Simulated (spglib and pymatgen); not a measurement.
# VBiPbO5: a form to analyse

Given:

```yaml
crystal:
  lattice:
    - [6.71192, -2.82784, 0.00000]
    - [6.71192, 2.82784, 0.00000]
    - [-2.66421, 0.00000, 6.77897]
  atoms:
    - { symbol: V, position: [0.83431, 0.83431, 0.35203] }
    - { symbol: V, position: [0.16569, 0.16569, 0.64797] }
    - { symbol: Bi, position: [0.48708, 0.48708, 0.74969] }
    - { symbol: Bi, position: [0.51292, 0.51292, 0.25031] }
    - { symbol: Pb, position: [0.84232, 0.84232, 0.88752] }
    - { symbol: Pb, position: [0.15768, 0.15768, 0.11248] }
    - { symbol: O, position: [0.26313, 0.73687, 0.00000] }
    - { symbol: O, position: [0.73687, 0.26313, 0.00000] }
    - { symbol: O, position: [0.30443, 0.30443, 0.71414] }
    - { symbol: O, position: [0.69557, 0.69557, 0.28586] }
    - { symbol: O, position: [0.88506, 0.38378, 0.75938] }
    - { symbol: O, position: [0.11494, 0.61622, 0.24062] }
    - { symbol: O, position: [0.61622, 0.11494, 0.24062] }
    - { symbol: O, position: [0.38378, 0.88506, 0.75938] }
    - { symbol: O, position: [0.10018, 0.10018, 0.39324] }
    - { symbol: O, position: [0.89982, 0.89982, 0.60676] }
```

### Question
Determine the space group and list the independent atoms.

### Answer
Monoclinic, point group 2/m, Pearson symbol mS32; the primitive cell holds 16 atoms. Sites, in one of the equivalent choices of origin:

Space group C2/m (No. 12); a = 13.424 Å, b = 5.656 Å, c = 7.284 Å, α = 90.00°, β = 111.46°, γ = 90.00°

```tsv
atom	site	symmetry	x	y	z
V	4i	m	0.1657	0.0000	0.6480
Bi	4i	m	0.0129	0.5000	0.2503
Pb	4i	m	0.1577	0.0000	0.1125
O	4g	2	0.0000	0.2631	0.0000
O	4i	m	0.1956	0.5000	0.2859
O	8j	1	0.3656	0.2506	0.2406
O	4i	m	0.1002	0.0000	0.3932
```

Structure: Materials Project mp-23637, relaxed with DFT. Analysis: spglib and pymatgen, 0.01 Å.
